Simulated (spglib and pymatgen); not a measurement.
Simulated powder pattern, Cu Kα, λ = 1.54184 Å (kinematic, ideal powder, no thermal factors, no anomalous dispersion; the 14 strongest lines at most, above 1 %, up to 2θ = 90°):

```csv
2θ (°),I/Imax (%)
34.69,57
34.96,100
36.29,55
37.77,49
38.16,53
41.30,20
42.11,22
55.61,20
59.03,19
65.34,25
67.23,17
69.44,19
73.30,14
74.31,13
```

### Question
To which candidate does the pattern belong?
A) ZnSnN2, Pna2₁ (No. 33), a = 5.8543 Å, b = 6.7374 Å, c = 5.4806 Å, α = β = γ = 90.00°
B) Ti2ZnN, Cmcm (No. 63), a = 3.0013 Å, b = 16.2279 Å, c = 4.1505 Å, α = β = γ = 90.00°
C) HfBrN, R-3m, hexagonal axes (No. 166), a = b = 3.6045 Å, c = 30.1975 Å, α = β = 90.00°, γ = 120.00°
D) Hf3ZnN, Cmcm (No. 63), a = 3.3054 Å, b = 11.2042 Å, c = 8.7435 Å, α = β = γ = 90.00°

### Answer
D, Hf3ZnN, Cmcm (No. 63), a = 3.3054 Å, b = 11.2042 Å, c = 8.7435 Å, α = β = γ = 90.00°

Other candidates: HfBrN, DFT-relaxed, Materials Project mp-30302; ZnSnN2, DFT-relaxed, Materials Project mp-1029469; Ti2ZnN, DFT-relaxed, Materials Project mp-1014227.

The structure is the DFT-relaxed one (GGA, GGA+U or r2SCAN) of Materials Project entry mp-1014252. Analysis: spglib and pymatgen, 0.01 Å.
